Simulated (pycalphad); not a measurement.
All values are pycalphad results on the COST 507 light-alloy database (1999) (1 atm), not direct measurements. The data set is of 1999 and partly superseded. Phase fractions are per mole of atoms.

### Question
Give the equilibrium state of Zn-51.6Mg (at.%) at 237 °C.

### Answer
MGZN, fraction 0.929, with 48.0 Mg at.%; hcp, fraction 0.071, with 98.4 Mg at.%.

### Question
Give the equilibrium state of Zn-51.6Mg (at.%) at 397 °C.

### Answer
```
T = 670.00 K, P = 101325 Pa, N = 1 mol of atoms
G = -36869 J/mol, H = 4435 J/mol, S = 61.65 J/(mol K)  (SER reference)
chemical potentials (J/mol): Zn -46506, Mg -27830
phase             fraction      x(Zn)      x(Mg)
MG2ZN3              0.5583     0.6000     0.4000
LIQUID              0.4417     0.3374     0.6626
```

Database names, with the compositions (at.%) that they take in these runs: MG2ZN3: Zn 60 Mg 40; MGZN: Zn 52 Mg 48.
